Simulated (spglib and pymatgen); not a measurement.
## VInO4: one structure

An unreduced description of a crystal follows.

```cif
data_In2O8V2
_chemical_formula_sum 'In2 O8 V2'
_space_group_name_H-M_alt 'P 1'
_space_group_IT_number 1
_cell_length_a 10.82057
_cell_length_b 5.76189
_cell_length_c 8.41044
_cell_angle_alpha 110.032
_cell_angle_beta 27.597
_cell_angle_gamma 90.000
loop_
_space_group_symop_operation_xyz
  'x, y, z'
loop_
_atom_site_label
_atom_site_type_symbol
_atom_site_fract_x
_atom_site_fract_y
_atom_site_fract_z
_atom_site_occupancy
In1 In 0.73160 0.59080 0.56200 1
In2 In 0.23160 0.09080 0.56200 1
O1 O 0.68313 0.88720 0.15480 1
O2 O 0.53008 0.05938 0.01352 1
O3 O 0.53008 0.57374 0.01352 1
O4 O 0.93312 0.12222 0.11048 1
O5 O 0.27179 0.29854 0.97748 1
O6 O 0.78007 0.29440 0.96920 1
O7 O 0.93312 0.60786 0.11048 1
O8 O 0.19141 0.88306 0.14652 1
V1 V 0.70254 0.98033 0.34106 1
V2 V 0.76066 0.20127 0.78294 1
```

Problem. Reduce this cell to its standard setting and name the space group.

Solution. Orthorhombic, point group mmm, Pearson symbol oS24; the primitive cell holds 12 atoms. Sites, in one of the equivalent choices of origin:

Space group Cmcm (No. 63); a = 5.7619 Å, b = 8.5361 Å, c = 6.6498 Å, α = β = γ = 90.00°

```csv
atom,site,symmetry,x,y,z
V,4c,m2m,0.0000,0.3605,0.2500
In,4a,2/m..,0.0000,0.0000,0.0000
O,8f,m..,0.0000,0.2479,0.0443
O,8g,..m,0.2572,0.4758,0.2500
```

Structure: Materials Project mp-22443, relaxed with DFT. (spglib and pymatgen; tolerance 0.01 Å.)
